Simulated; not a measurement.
# Lattice dynamics of Sn2Ge (model cell, started as antifluorite), part 2 of 2

Aim: the vibrations of Sn2Ge (model cell, started as antifluorite), their spectra, and whether the structure is stable.

DFT PBEsol, scalar-relativistic, plane waves, PAW.

So far. Step 3 (Tight relaxation): The forces vanish by symmetry and the pressure is 0.000 GPa, within the tolerances set. The cell now holds 26.83 Å³/atom. The relaxed cell has a = 6.854 Å (conventional setting).

The structure was built from a prototype and need not be the compound's stable phase.

## 4. Modes at Γ

The zone centre comes first: it holds the modes that light can see, as far as symmetry allows. No field response is asked, since the mesh shows no gap.

The input, input.yaml:

```yaml
crystal:
  lattice:
    - [0.0, 3.42688214, 3.42688214]
    - [3.42688214, 0.0, 3.42688214]
    - [3.42688214, 3.42688214, 0.0]
  atoms:
    - { symbol: Ge, position: [0.0, 0.0, 0.0] }
    - { symbol: Sn, position: [0.25, 0.25, 0.25] }
    - { symbol: Sn, position: [0.75, 0.75, 0.75] }
kpoints:
  mp_grid: { grid: [12, 12, 12] }
hamiltonian:
  xc: pbesol
scf:
  occupations: { method: methfessel_paxton, width: 0.2 }
output:
  eigenvalues: true
phonons:
  method: dfpt
```

Started as:

```sh
$ dft run input.yaml --threads 4 --pin off --max-ram 7168MiB --backend cpu --events-out ev --progress --plain --runs-dir out
```

Numbers of over 12 decimals in the logs are rounded to 6 here.

The program printed:

```text
zone centre: on kpoints.mp_grid the ground state, and the responses unless they are solved on pairs of k-points, stand on 163 of the mesh's 1728 k-points, reduced under 8 symmetry operations, with k and −k counted as one. Each operation leaves every solved displacement unchanged or reverses it
[...]
Crystal: 3 atoms, lattice volume = 80.487 Å³
Basis set: ecut = 420 eV, 1591 PW (Γ), exchange–correlation on 72×72×72 points (8 copies of the dense FFT grid, shifted against one another)
Bands: 26, of which v1, the nominal top of the filled ones, is band 21 counted from 1 (20 counted from 0)
Symmetry: 48 space group operations
k-points: 163 of 1728 (irreducible under 8 space group operations, time reversal used)
[...]
SCF iter   1: F=—  HF=-16152.591058 eV  |F-HF|=—  |Δ(HF+E_count)|=         —  Δρ=2.03e-3  dr2=1.56e-3  ethr=1.77e-3  ⟨swp⟩=5.8  Hψ=18054  notcnv=0
[...]
SCF iter   8: F=-16152.587902 eV  HF=-16152.587902 eV  |F-HF|=3.64e-12  |Δ(HF+E_count)|=  4.00e-11  S|Δr|=    0.00e0  Δρ=5.72e-8  dr2=1.63e-12  ethr=1.00e-12  ⟨swp⟩=7.3  Hψ=19563  notcnv=0
SCF 1 converged in 8 iterations: F = -16152.587902 eV  dr2 = 1.63e-12
[...]
DFPT response loops at Γ: preconditioner auto → Kerker (q_TF=auto, 2.448 Å⁻¹) (partly filled bands, converged f_vac=0.032); β = 1.00, the filter's whole step (`scf.mixing.beta` (0.50) is not read by the response loops under this deck's `scf.mixing.preconditioner`; to damp them name `kerker` or `kerker_dos`, under which they read `scf.mixing.beta`, and type it under 1.00, their step now; both keys bind the ground state too); Broyden in place of MSR1
SCF converged after 8 iterations
[...]
Free energy (F): -16152.587902 eV
[...]
Internal energy: -16152.585013 eV  (E = F + TS)
E sigma→0 (E₀):  -16152.587180 eV
Entropy (-TS):   -0.002889 eV (-0.963 meV/atom)
Fermi energy:    9.449384 eV
[...]
--- Band table (eV; the first three rows and the last of 163) ---
  k-point 0: bands = [... 17 lower, 5.9924, 8.4272, 8.4272, 8.4272, 8.4790, 8.4790, 8.4790, 13.1125, ... 1 higher]
  k-point 1: bands = [... 17 lower, 5.7316, 8.0325, 8.0372, 8.0372, 8.8906, 8.8906, 9.5893, 12.8913, ... 1 higher]
  k-point 2: bands = [... 17 lower, 5.3710, 7.6878, 7.6878, 8.3545, 9.2565, 9.2565, 10.8394, 12.6302, ... 1 higher]
  k-point 162: bands = [... 17 lower, 1.8239, 4.9349, 8.7983, 8.7983, 9.8445, 11.5054, 14.2008, 14.7089, ... 1 higher]
--- Phonons (Γ-DFPT): 2 representative perturbations + reference, on 163 of 1728 k-points (Σ response iterations 6) ---
  k mesh reduced under 8 symmetry operations, with k and −k counted as one. Each operation leaves every solved displacement unchanged or reverses it
  ASR residual: 5.165e-5 → 0.000e0 eV/Å²; symmetrization residual: 2.096e-6 eV/Å²
  ASR residual per site (eV/Å²): 7.42e-6 5.16e-5 5.16e-5
  Γ frequencies (cm⁻¹): 0.00 0.00 0.00 84.71 84.71 84.71 127.34 127.34 127.34
  non-analytic LO–TO correction: not included (Born effective charges unavailable; polar crystals: no LO–TO splitting at Γ)
```

It took 26 s on 4 threads of Arm Neoverse V2, shared host; peak memory 1.4 GiB; 96 s of CPU time.

Numbers from this step:

```
sum-rule residual before enforcement                    : 5.16e-5 eV/Å²
point group                                             : m-3m
highest optical mode at the zone centre (no LO-TO term) : 127.3 cm⁻¹
lowest optical zone-centre mode                         : 84.71 cm⁻¹
```

Patterns of degenerate modes are one choice out of their space. The modes at Γ (shares of kinetic energy by element, %):

```csv
mode,frequency (cm⁻¹),symmetry,Ge %,Sn %
1,0.0,acoustic,23,77
2,0.0,acoustic,23,77
3,0.0,acoustic,23,77
4,84.7,T2g,0,100
5,84.7,T2g,0,100
6,84.7,T2g,0,100
7,127.3,T1u,77,23
8,127.3,T1u,77,23
9,127.3,T1u,77,23
```

Displacements in mode 6 (84.7 cm⁻¹), the largest set to 1:
```
Ge1  0.00  0.00  0.00
Sn2 -0.01  0.01 -1.00
Sn3  0.01 -0.01  1.00
```

Displacements in mode 9 (127.3 cm⁻¹), the largest set to 1:
```
Ge1  0.00 -0.93  1.00
Sn2  0.00  0.28 -0.31
Sn3  0.00  0.28 -0.31
```

Before it was imposed, the acoustic sum rule was missed by 5.2e-5 eV/Å². Small misses are needed for a sound result but don't prove that mesh and cutoff are converged. The lowest optical mode is real, 84.7 cm⁻¹.

## 5. The dispersion

Stability and thermal properties need the whole zone. Linear response on a 4×4×4 q mesh gives force constants as far as a supercell of that size would.

Changes to input.yaml since step 4:

```diff
@@ -19 +19,8 @@
   method: dfpt
+  qmesh: [4, 4, 4]
+  temperatures: { t_max: 1000, t_step: 50 }
+  qpath:
+    path:
+      - [[0.0, 0.0, 0.0], [0.5, 0.0, 0.5], [0.625, 0.25, 0.625]]
+      - [[0.375, 0.375, 0.75], [0.0, 0.0, 0.0], [0.5, 0.5, 0.5], [0.5, 0.25, 0.75], [0.5, 0.0, 0.5]]
+    npoints: 10
```

The program printed:

```text
Warning: phonons: the dynamical matrix that this run interpolates holds no multipole term above the dipole-dipole one, and a site of this crystal is no centre of inversion, so its interpolated transverse optical and acoustic branches and sound speeds can stay off near Gamma, and the density of states and the thermodynamics with them. What a run solves at a wave vector of phonons.qpoints, Gamma apart, where the deck admits one, is free of this, and under fd what a larger phonons.supercell samples
[...]
Crystal: 3 atoms, lattice volume = 80.487 Å³
Basis set: ecut = 420 eV, 1591 PW (Γ), exchange–correlation on 72×72×72 points (8 copies of the dense FFT grid, shifted against one another)
Bands: 26, of which v1, the nominal top of the filled ones, is band 21 counted from 1 (20 counted from 0)
Symmetry: 48 space group operations
k-points: 72 of 1728
[...]
SCF iter   1: F=—  HF=-16152.591030 eV  |F-HF|=—  |Δ(HF+E_count)|=         —  Δρ=2.03e-3  dr2=1.55e-3  ethr=1.77e-3  ⟨swp⟩=5.7  Hψ=7945  notcnv=0
[...]
SCF iter   8: F=-16152.587902 eV  HF=-16152.587902 eV  |F-HF|=7.28e-12  |Δ(HF+E_count)|=  4.73e-11  S|Δr|=    0.00e0  Δρ=6.08e-8  dr2=1.84e-12  ethr=1.00e-12  ⟨swp⟩=7.2  Hψ=8667  notcnv=0
SCF 1 converged in 8 iterations: F = -16152.587902 eV  dr2 = 1.84e-12
[...]
SCF iter   7: F=-16152.587902 eV  HF=-16152.587902 eV  |F-HF|=7.28e-12  |Δ(HF+E_count)|=  1.82e-11  S|Δr|=    0.00e0  Δρ=8.48e-8  dr2=7.40e-12  ethr=1.00e-12  ⟨swp⟩=2.0  Hψ=4296  notcnv=0
SCF 2 converged in 7 iterations: F = -16152.587902 eV  dr2 = 7.40e-12
phonons: the bands overlap, so this run is a metal and interpolates without the dipole-dipole term. If the crystal is really an insulator or semiconductor, its LO-TO splitting is missing
NSCF: frozen V_eff on 72 k-points
[...]
DFPT response loops at q = (0, 0, 0) (fractional): preconditioner auto → Kerker (q_TF=auto, 2.448 Å⁻¹) (partly filled bands, converged f_vac=0.032); β = 1.00, the filter's whole step (`scf.mixing.beta` (0.50) is not read by the response loops under this deck's `scf.mixing.preconditioner`; to damp them name `kerker` or `kerker_dos`, under which they read `scf.mixing.beta`, and type it under 1.00, their step now; both keys bind the ground state too); Broyden in place of MSR1
[...]
phonons.qmesh, q = [0.0000, 0.2500, -0.5000]: its response loops start from zero, take more passes and end by a threshold: the memory limit or budget leaves too little room for the subspace of the ground state's own states beside the solves, or none could be made (phonons.method)
[...]
SCF converged after 8 iterations
[...]
Free energy (F): -16152.587902 eV
[...]
Internal energy: -16152.585013 eV  (E = F + TS)
E sigma→0 (E₀):  -16152.587180 eV
Entropy (-TS):   -0.002889 eV (-0.963 meV/atom)
Fermi energy:    9.449384 eV
[...]
--- Band table (eV; the first three rows and the last of 72) ---
  k-point 0: bands = [... 17 lower, 5.9924, 8.4272, 8.4272, 8.4272, 8.4790, 8.4790, 8.4790, 13.1125, ... 1 higher]
  k-point 1: bands = [... 17 lower, 5.7316, 8.0325, 8.0372, 8.0372, 8.8906, 8.8906, 9.5893, 12.8913, ... 1 higher]
  k-point 2: bands = [... 17 lower, 5.3710, 7.6878, 7.6878, 8.3545, 9.2565, 9.2565, 10.8394, 12.6302, ... 1 higher]
  k-point 71: bands = [... 17 lower, 1.8239, 4.9349, 8.7983, 8.7983, 9.8445, 11.5054, 14.2008, 14.7089, ... 1 higher]
--- Phonons (Γ-DFPT): 2 representative perturbations + reference (Σ response iterations 6) ---
  ASR residual: 5.833e-5 → 0.000e0 eV/Å²; symmetrization residual: 2.131e-6 eV/Å²
  ASR residual per site (eV/Å²): 7.34e-6 5.83e-5 5.83e-5
  Γ frequencies (cm⁻¹): 0.00 0.00 0.00 84.71 84.71 84.71 127.34 127.34 127.34
--- Phonons (arbitrary-q DFPT): 8 irreducible q on the 4×4×4 mesh ---
  q = [0.0000, 0.0000, 0.0000] (star 1, of the zone-centre solve; hermiticity 1.29e-6, symmetrization 1.47e-11): -0.00 -0.00 0.00 84.71 84.71 84.71 127.34 127.34 127.34
  q = [0.0000, 0.0000, 0.2500] (star 8, 2 solved perturbations on 936 of 1728 k-point pairs; hermiticity 5.44e-6, symmetrization 2.76e-12): 11.70 11.70 51.14 73.97 85.33 85.33 127.09 127.09 131.99
[...]
q = [0.0000, 0.2500, 0.2500] (star 6, 4 solved perturbations in 1608 linear systems a pass and spin channel, the states on 510 of 1728 k-point pairs; hermiticity 7.84e-6, symmetrization 1.47e-12): -11.06 -11.06 64.46 75.48 75.48 82.19 117.70 124.04 124.04
[...]
sum rule: each row above includes the acoustic sum rule's correction from the zone centre's row sums; it moved no ω² by more than (0.37 cm⁻¹)²
  mesh force constants: q→R imaginary residual 5.26e-18; ASR residual 5.833e-5 → 0.000e0 eV/Å²; symmetrization residual 1.332e-15 eV/Å²
  interpolated dispersion: 62 rows × 9 modes
  density of states and harmonic sums: on the 16×16×16 q-mesh, interpolated from the force constants of a 4×4×4 supercell (no non-analytic term)
  largest difference from the sums on the solved wave vectors: F 1.83e-1 eV, S 2.21e-4 and C_V 3.76e-5 eV/K
  zero-point energy: 0.042002 eV/cell   skipped modes (ω ≤ 0): 94, of them read as no rigid motion or as one in doubt: 91 (6.431e-1 modes/cell left out, lowest -20.30 cm⁻¹)   left out of the sums: 7.15e-2 of the cell's modes: C_V's classical limit lies that fraction below 3 k_B per atom; for a crystal, a wire or a layer, F and S can be off by more, and a phonons.interpolated_qmesh denser along its periods is the remedy for the sampling
```

It took 22 min on 4 threads; peak memory 5.4 GiB.

This step gave:

| Item | Value |
| --- | --- |
| sum-rule residual before enforcement | 5.83e-5 eV/Å² |
| lowest frequency on the path | -20.30 cm⁻¹ |
| highest frequency on the path or at a solved wavevector | 133.6 cm⁻¹ |
| lowest mode on the q mesh (acoustic modes at Γ apart) | -20.3 cm⁻¹ |

Frequencies (cm⁻¹) solved at each irreducible wavevector; negative means imaginary. Frequencies by wavevector, by row:

```
q in reciprocal lattice units  star  mode 1  mode 2  mode 3  mode 4  mode 5  mode 6  mode 7  mode 8  mode 9
                        0 0 0     1       0       0       0    84.7    84.7    84.7   127.3   127.3   127.3
                     0 0 0.25     8    11.7    11.7    51.1      74    85.3    85.3   127.1   127.1     132
                     0 0 -0.5     4    14.3    14.3    49.9      79      79    84.6   121.3   124.5   124.5
                  0 0.25 0.25     6   -11.1   -11.1    64.5    75.5    75.5    82.2   117.7     124     124
                  0 0.25 -0.5    24    -3.6    18.6    49.2    65.6    69.6    85.6   120.7   129.5     132
                 0 0.25 -0.25    12   -12.3    -4.4    56.3    59.3    81.5      84   124.9   130.8   133.4
                  0 -0.5 -0.5     3    33.2    33.2    58.5    59.9    59.9    89.6   114.5   123.5   123.5
              0.25 -0.5 -0.25     6   -20.3    35.5    35.5    51.8    62.1    92.5     127     127   133.1
```

Interpolated from a 4×4×4 q mesh. Phonon branches along the path, in cm⁻¹:

| point | branch 1 | branch 2 | branch 3 | branch 4 | branch 5 | branch 6 | branch 7 | branch 8 | branch 9 |
| --- | --- | --- | --- | --- | --- | --- | --- | --- | --- |
| Γ | 0 | 0 | 0 | 85 | 85 | 85 | 127 | 127 | 127 |
| halfway | -11 | -11 | 64 | 76 | 76 | 82 | 118 | 124 | 124 |
| X | 33 | 33 | 58 | 60 | 60 | 90 | 114 | 124 | 124 |
| halfway | 29 | 30 | 52 | 59 | 62 | 89 | 117 | 126 | 128 |
| U | 22 | 26 | 37 | 55 | 68 | 91 | 123 | 130 | 131 |
| jump to K | 22 | 26 | 37 | 55 | 68 | 91 | 123 | 130 | 131 |
| halfway | -11 | 13 | 61 | 68 | 75 | 88 | 126 | 127 | 133 |
| Γ | 0 | 0 | 0 | 85 | 85 | 85 | 127 | 127 | 127 |
| halfway | 12 | 12 | 51 | 74 | 85 | 85 | 127 | 127 | 132 |
| L | 14 | 14 | 50 | 79 | 79 | 85 | 121 | 124 | 124 |
| halfway | -2 | 16 | 43 | 63 | 72 | 90 | 125 | 129 | 132 |
| W | -20 | 36 | 36 | 52 | 62 | 92 | 127 | 127 | 133 |
| halfway | 20 | 30 | 52 | 54 | 63 | 90 | 119 | 128 | 130 |
| X | 33 | 33 | 58 | 60 | 60 | 90 | 114 | 124 | 124 |

The phonon branches as a text plot (rows in cm⁻¹):

```
    130 |**            ************************     ***********
    124 | ************** *************  ********************* ***
    118 |    *****  *****                                    ****
    111 |         **
    105 |
     98 |
     92 |            ********    ***                  ***********
     86 |******   ***        ****   *********** ******
     79 |   ******           *** ***      **   ******
     73 |      ***         **   **          ***    *****
     66 |      * ***    ***     *                    ** *
     60 |           *****    ****                      * ********
     53 |    **        * ******  *          *****       *******
     47 |   *           *         **       *     *****      **
     41 |                *  *                         ***  *
     34 |  *         **   **        *     *              ***   **
     28 |           *  ****              *              *   ***
     21 |         **     ***                           *
     15 | *      *         *    ******  *  *   ********      *
      9 |                   *  *     *   ** ***      *
      2 |*                  *         ***
     -4 | ***   *            **   ****                *
    -11 |    ***             *****                     *    *
    -17 |                                               ****
         Γ           X  U|K            Γ         L        W     X
```

Tetrahedra on a 16×16×16 mesh, mean over bins of 2 cm-1. Interpolated from a 4×4×4 q mesh. Phonon density of states against wavenumber; read off at these points:

```csv
wavenumber (cm⁻¹),phonon density of states (1/cm⁻¹/cell)
-21.0,1.0e-5
-15.0,0.0108
-11.0,0.0436
-9.0,0.0749
-5.0,0.0355
1.0,0.0370
5.0,0.0401
11.0,0.0819
13.0,0.0838
17.0,0.0373
21.0,0.0293
27.0,0.0296
33.0,0.0034
37.0,0.0132
43.0,0.0298
49.0,0.0464
53.0,0.0629
59.0,0.0767
63.0,0.0740
69.0,0.0790
75.0,0.0989
77.0,0.109
79.0,0.100
85.0,0.0893
89.0,0.105
91.0,0.0773
95.0,0
101.0,0
107.0,0
111.0,0
117.0,0.0353
123.0,0.138
127.0,0.247
129.0,0.317
133.0,0.123
```

Phonopy on the run's constants, 15x15x15 mesh, Gaussian sigma 2.0 cm-1. Interpolated from a 4×4×4 q mesh. Partial phonon density of states against wavenumber; read off at these points; values in 1/cm⁻¹/cell:

| wavenumber (cm⁻¹) | Ge | Sn |
| --- | --- | --- |
| -25.0 | 1.6e-5 | 1.6e-5 |
| -20.0 | 0.00149 | 0.00200 |
| -15.0 | 0.00633 | 0.00973 |
| -10.0 | 0.0202 | 0.0384 |
| -9.3 | 0.0212 | 0.0407 |
| -5.0 | 0.0144 | 0.0283 |
| 0.0 | 0.00533 | 0.0107 |
| 5.0 | 0.0134 | 0.0261 |
| 10.0 | 0.0262 | 0.0499 |
| 11.8 | 0.0278 | 0.0536 |
| 15.0 | 0.0231 | 0.0433 |
| 20.0 | 0.0115 | 0.0207 |
| 25.0 | 0.00941 | 0.0173 |
| 30.0 | 0.00759 | 0.0137 |
| 35.0 | 0.00389 | 0.00870 |
| 40.0 | 0.00571 | 0.0138 |
| 45.0 | 0.00961 | 0.0266 |
| 50.0 | 0.0107 | 0.0370 |
| 55.0 | 0.0106 | 0.0692 |
| 60.0 | 0.00870 | 0.0664 |
| 65.0 | 0.00493 | 0.0722 |
| 70.0 | 0.00328 | 0.0805 |
| 75.0 | 0.00315 | 0.0981 |
| 80.0 | 0.00302 | 0.0911 |
| 85.0 | 0.00196 | 0.0854 |
| 90.0 | 7.3e-4 | 0.0776 |
| 95.0 | 2.4e-5 | 0.00732 |
| 100.0 | 0 | 6.4e-6 |
| 105.0 | 0 | 0 |
| 110.0 | 4.1e-4 | 6.3e-5 |
| 115.0 | 0.0169 | 0.00356 |
| 120.0 | 0.0477 | 0.0182 |
| 125.0 | 0.135 | 0.0697 |
| 128.4 | 0.173 | 0.0975 |
| 130.0 | 0.165 | 0.0954 |
| 135.0 | 0.0285 | 0.0175 |
| 140.0 | 6.8e-5 | 4.5e-5 |
| 145.0 | 0 | 0 |

Symmetry leaves 8 wavevectors to solve. The lowest mode among them, the acoustic zeros apart, lies at q = (0.25, -0.5, -0.25) and is imaginary, 20.3i cm⁻¹, so the energy falls along it.

## 6. Isotope substitution, element Ge, natural mass 72.63 amu

An isotope changes the mass and not the force constants, so no new electronic calculation is needed; the shifts show which modes move this element.

The same force constants with the mass of Ge changed from 72.630 to 75.921 u (phonopy, no LO-TO term). Both lists are sorted by frequency; levels can cross, so a row need not hold one and the same mode. Modes under 3 cm⁻¹ are left out. Isotope shifts, by row:

```csv
q,rank,natural mass (cm⁻¹),changed mass (cm⁻¹)
0 0 0,4,84.71,84.71
0 0 0,5,84.71,84.71
0 0 0,6,84.71,84.71
0 0 0,7,127.3,125.2
0 0 0,8,127.3,125.2
0 0 0,9,127.3,125.2
0 0 0.25,1,11.7,11.63
0 0 0.25,2,11.7,11.63
0 0 0.25,3,51.14,50.77
0 0 0.25,4,73.97,73.94
0 0 0.25,5,85.33,85.25
0 0 0.25,6,85.33,85.25
0 0 0.25,7,127.1,125.2
0 0 0.25,8,127.1,125.2
0 0 0.25,9,132,130.1
0 0 -0.5,1,14.28,14.16
0 0 -0.5,2,14.28,14.16
0 0 -0.5,3,49.92,49.62
0 0 -0.5,4,79.04,79.04
0 0 -0.5,5,79.04,79.04
0 0 -0.5,6,84.57,84.57
0 0 -0.5,7,121.3,119.3
0 0 -0.5,8,124.5,122.9
0 0 -0.5,9,124.5,122.9
0 0.25 0.25,1,-11.06,-10.98
0 0.25 0.25,2,-11.06,-10.98
0 0.25 0.25,3,64.46,64.1
0 0.25 0.25,4,75.48,75.37
0 0.25 0.25,5,75.48,75.37
0 0.25 0.25,6,82.19,82.19
0 0.25 0.25,7,117.7,115.8
0 0.25 0.25,8,124,122.4
0 0.25 0.25,9,124,122.4
```

A mode of this element alone would shift by -2.19 %. The highest zone-centre frequency without the field goes from 127.3 to 125.2 cm⁻¹ (-1.7 %). The product of the frequency ratios over all optical modes at Γ is 0.951; the product rule, (m/m′)^(3k/2) (M′/M)^(3/2) with k = 1 such atoms and M the mass of the cell, gives 0.951.

## 7. Isotope substitution, element Sn, natural mass 118.71 amu

The same for Sn, from 118.71 to 123.91 u.

A mode of this element alone would shift by -2.12 %. The highest zone-centre frequency without the field goes from 127.3 to 126.7 cm⁻¹ (-0.5 %). The product of the frequency ratios over all optical modes at Γ is 0.924; the product rule, (m/m′)^(3k/2) (M′/M)^(3/2) with k = 2 such atoms and M the mass of the cell, gives 0.924.

## 8. Results

| Property | Result |
| --- | --- |
| space group after relaxation (within 0.01 Å) | Fm-3m |
| volume per atom | 26.8 Å³ |
| electronic character | no gap on this mesh |
| highest optical mode at the zone centre (no LO-TO term) | 127 cm⁻¹ |
| lowest optical zone-centre mode | 84.7 cm⁻¹ |
| lowest mode on the q mesh (acoustic modes at Γ apart) | -20.3 cm⁻¹ |
| highest frequency on the path or at a solved wavevector | 134 cm⁻¹ |
| imaginary modes on the 4×4×4 q mesh | yes |

In words: Modes are clearly imaginary (beyond 10i cm⁻¹) at 3 of the 8 irreducible wavevectors, most at q = (0.25, -0.5, -0.25) (20.3i cm⁻¹), so this structure is not a minimum of the energy. The optical modes at Γ span 85 to 127 cm⁻¹. The highest mode in this list at Γ, 127.3 cm⁻¹, is mostly motion of Ge (77 % of the kinetic energy). With no gap, or one that is small against the smearing, the frequencies hang on the k mesh and the smearing, most of all near Kohn anomalies. Spin-orbit coupling is left out, which can matter for the heavy elements here. The starting cell was built on a prototype and not taken from a measurement, so the phase need not exist. These are harmonic frequencies at zero temperature: anharmonic shifts, linewidths and thermal expansion are left out.

[Logs are printed without paths, hosts, clocks, repeated set-up lines and the standing remarks that a program may print on its own settings, such as how far it seeks lower states.]

[Hosts, paths, dates, database ids (printed as entryN), source tags and the programs' standing remarks are cut or masked in the printed files.]
